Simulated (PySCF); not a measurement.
Gas-phase reaction: B(OH)₃ + 2 Cl₂ + 2 BCl → 3 BCl₂OH

Energies from PySCF (xtb for GFN2), thermal terms from the rigid-rotor harmonic-oscillator model, ideal gas at 1 bar. † marks an energy on the PBE0/def2-TZVP geometry and frequencies; other levels use their own. CCSD(T) freezes the core. All species are closed-shell singlets. BCl₂OH: computed as isolated molecules; such fragments, hydroxides, amides, oligomers or adducts are transient or little studied in the gas. CCSD(T) isn't extrapolated to the basis-set limit.

PBE0/def2-SVP† gives ΔH°(298 K) = -1342 kJ.

Question: What do PBE0/def2-TZVP, CCSD(T)/def2-TZVPP†, GFN2-xTB give?

Answer: PBE0/def2-TZVP: -1242 kJ; CCSD(T)/def2-TZVPP†: -1187 kJ; GFN2-xTB: -997 kJ. For scale, ΔH°(298 K) is -1342 kJ at this level, -1210 kJ at ωB97M-V/def2-TZVP†, and runs from -1360 to -997 kJ over the 20 levels computed.
